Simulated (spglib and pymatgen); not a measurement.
An unreduced description of a crystal follows.

```yaml
crystal:
  lattice:
    - [18.67661, 0.00000, 14.85751]
    - [12.10976, -2.13828, 0.00000]
    - [24.21952, 0.00000, 0.00000]
  atoms:
    - { symbol: I, position: [0.47022, 0.22368, 0.84345] }
    - { symbol: I, position: [0.11222, 0.22368, 0.96535] }
    - { symbol: I, position: [0.74202, 0.22368, 0.10175] }
    - { symbol: I, position: [0.23782, 0.22368, 0.49375] }
    - { symbol: I, position: [0.87982, 0.22368, 0.61565] }
    - { symbol: I, position: [0.60802, 0.22368, 0.35735] }
    - { symbol: La, position: [0.23772, 0.22368, 0.75275] }
    - { symbol: La, position: [0.00432, 0.22368, 0.63875] }
    - { symbol: La, position: [0.73322, 0.22368, 0.83335] }
    - { symbol: La, position: [0.38392, 0.22368, 0.50405] }
    - { symbol: La, position: [0.50902, 0.22368, 0.55965] }
    - { symbol: La, position: [0.11232, 0.22368, 0.70635] }
    - { symbol: La, position: [0.96612, 0.22368, 0.95505] }
    - { symbol: La, position: [0.84102, 0.22368, 0.89945] }
    - { symbol: La, position: [0.61682, 0.22368, 0.62575] }
    - { symbol: La, position: [0.34572, 0.22368, 0.82035] }
    - { symbol: Si, position: [0.24752, 0.22368, 0.14915] }
    - { symbol: Si, position: [0.48512, 0.22368, 0.17815] }
    - { symbol: Si, position: [0.96972, 0.22368, 0.35905] }
    - { symbol: Si, position: [0.38032, 0.22368, 0.10005] }
    - { symbol: Si, position: [0.86492, 0.22368, 0.28095] }
    - { symbol: Si, position: [0.35692, 0.22368, 0.21955] }
    - { symbol: Si, position: [0.63552, 0.22368, 0.01885] }
    - { symbol: Si, position: [0.10252, 0.22368, 0.30995] }
    - { symbol: Si, position: [0.99312, 0.22368, 0.23955] }
    - { symbol: Si, position: [0.71452, 0.22368, 0.44025] }
```

Problem. Find the space group, the conventional cell and the occupied Wyckoff positions.

Solution. Monoclinic, point group 2/m, Pearson symbol mS52; the primitive cell holds 26 atoms. Sites, in one of the equivalent choices of origin:

Space group C2/m (No. 12); a = 24.220 Å, b = 4.277 Å, c = 15.858 Å, α = γ = 90.00°, β = 110.46°

| atom | site | symmetry | x | y | z |
|---|---|---|---|---|---|
| La | 4i | m | 0.1620 | 0.5000 | 0.0582 |
| La | 4i | m | 0.0859 | 0.0000 | 0.5627 |
| La | 4i | m | 0.0166 | 0.0000 | 0.2911 |
| La | 4i | m | 0.1641 | 0.0000 | 0.8340 |
| La | 4i | m | 0.2615 | 0.0000 | 0.6707 |
| Si | 4i | m | 0.0079 | 0.5000 | 0.4275 |
| Si | 4i | m | 0.4242 | 0.0000 | 0.2947 |
| Si | 4i | m | 0.2502 | 0.0000 | 0.0395 |
| Si | 4i | m | 0.3281 | 0.0000 | 0.3181 |
| Si | 4i | m | 0.2413 | 0.0000 | 0.1899 |
| I | 4i | m | 0.0909 | 0.5000 | 0.2048 |
| I | 4i | m | 0.0608 | 0.0000 | 0.9330 |
| I | 4i | m | 0.1730 | 0.0000 | 0.4372 |

Coordinates from mp-570723 of the Materials Project (computed, not measured). By spglib and pymatgen, symprec 0.01 Å.
